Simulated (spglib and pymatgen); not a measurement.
A powder of Sr4Bi2O is tetragonal.

Simulated powder pattern, Ag Kα, λ = 0.560885 Å (kinematic, ideal powder, no thermal factors, no anomalous dispersion; the 18 strongest lines at most, above 1 %, up to 2θ = 30°):

```json
[
 {"2θ (°)": "6.65", "I/Imax (%)": "23"},
 {"2θ (°)": "7.29", "I/Imax (%)": "14"},
 {"2θ (°)": "8.41", "I/Imax (%)": "21"},
 {"2θ (°)": "9.04", "I/Imax (%)": "42"},
 {"2θ (°)": "9.75", "I/Imax (%)": "40"},
 {"2θ (°)": "10.94", "I/Imax (%)": "24"},
 {"2θ (°)": "11.14", "I/Imax (%)": "18"},
 {"2θ (°)": "11.62", "I/Imax (%)": "100"},
 {"2θ (°)": "12.80", "I/Imax (%)": "60"},
 {"2θ (°)": "14.29", "I/Imax (%)": "14"},
 {"2θ (°)": "16.87", "I/Imax (%)": "31"},
 {"2θ (°)": "18.15", "I/Imax (%)": "24"},
 {"2θ (°)": "20.43", "I/Imax (%)": "17"},
 {"2θ (°)": "21.14", "I/Imax (%)": "14"},
 {"2θ (°)": "21.24", "I/Imax (%)": "16"},
 {"2θ (°)": "21.60", "I/Imax (%)": "38"},
 {"2θ (°)": "24.79", "I/Imax (%)": "17"},
 {"2θ (°)": "27.46", "I/Imax (%)": "14"}
]
```

**Question.** Assign Miller indices and find the cell.

**Answer.** Centring I, a = b = 5.0300 Å, c = 17.6522 Å, α = β = γ = 90.00°. Lines: 6.65° (101), 7.29° (004), 8.41° (103), 9.04° (110), 9.75° (112), 10.94° (006), 11.14° (105), 11.62° (114), 12.80° (200), 14.29° (107), 16.87° (206), 18.15° (220), 20.43° (1 1 10), 21.14° (1 0 11), 21.24° (226), 21.60° (314), 24.79° (2 1 11), 27.46° (3 1 10). The structure behind the pattern has space group I4mm (No. 107); the lines alone need not fix it.

Coordinates from mp-1218382 of the Materials Project (computed, not measured). By spglib and pymatgen, symprec 0.01 Å.
